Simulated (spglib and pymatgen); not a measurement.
Space group R-3m, hexagonal axes (No. 166); a = 3.0214 Å, b = 3.0214 Å, c = 14.3502 Å, α = 90.00°, β = 90.00°, γ = 120.00°

| atom | site | symmetry | x | y | z |
|---|---|---|---|---|---|
| Cd | 3b | -3m | 0.0000 | 0.0000 | 0.5000 |
| Ag | 3a | -3m | 0.0000 | 0.0000 | 0.0000 |

Q: What layers does a cut along (012) meet, and what is the surface unit cell?

A: Surface mesh 3.021 Å × 5.092 Å, angle 90.0°, area 15.38 Å². The stacking repeats (up to a lateral shift) every 2.458 Å. Layers (atoms within 0.1 Å grouped), per mesh:

```tsv
layer	height (Å)	atoms	gap to next (Å)
1	0.00	Ag Cd	2.46
```

Coordinates from mp-1226726 of the Materials Project (computed, not measured). Worked out with spglib and pymatgen to 0.01 Å.
